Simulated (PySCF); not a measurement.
Gas-phase reaction: 3 SiH2Br2 = SiBr4 + Si2H6 + Br2

Computed with PySCF and rigid-rotor harmonic-oscillator thermochemistry at 1 bar. † marks an energy on the PBE0/def2-TZVP geometry and frequencies; other levels use their own. CCSD(T) freezes the core. 6-31G* has spherical d functions here. All species are closed-shell singlets. B3LYP is the form with VWN-RPA correlation. Br: all electrons, no relativistic terms. CCSD(T) isn't extrapolated to the basis-set limit. The harmonic model lacks anharmonicity and excited electronic states, which grow with temperature; levels with a mode under 35 cm⁻¹ are left out. Internal rotation in Si2H6 is treated as a harmonic vibration of one conformer, which makes the entropy rough. Soft modes under 120 cm⁻¹ make the harmonic entropy rough for SiH2Br2, SiBr4.

ΔH° and ΔS° at 298 K: B3LYP/6-31G* 259 kJ, -33 J/K; B3LYP/def2-TZVP† 269 kJ, -33 J/K; CCSD(T)/def2-SVP† 269 kJ, -33 J/K; HF/6-31G* 315 kJ, -36 J/K; M06-2X/def2-TZVP† 288 kJ, -33 J/K.

Question: With the heat capacities included, give log10 K (1 bar) at 800, 1200, 1400, 1600, 1800 K from B3LYP/6-31G*, B3LYP/def2-TZVP†, CCSD(T)/def2-SVP†, HF/6-31G*, M06-2X/def2-TZVP†.

Answer: 
```csv
T (K),B3LYP/6-31G*,B3LYP/def2-TZVP†,CCSD(T)/def2-SVP†,HF/6-31G*,M06-2X/def2-TZVP†
800,-18.4,-19.0,-19.1,-22.2,-20.3
1200,-12.7,-13.1,-13.1,-15.2,-13.9
1400,-11.0,-11.4,-11.4,-13.2,-12.1
1600,-9.8,-10.1,-10.1,-11.7,-10.7
1800,-8.8,-9.0,-9.1,-10.5,-9.6
```
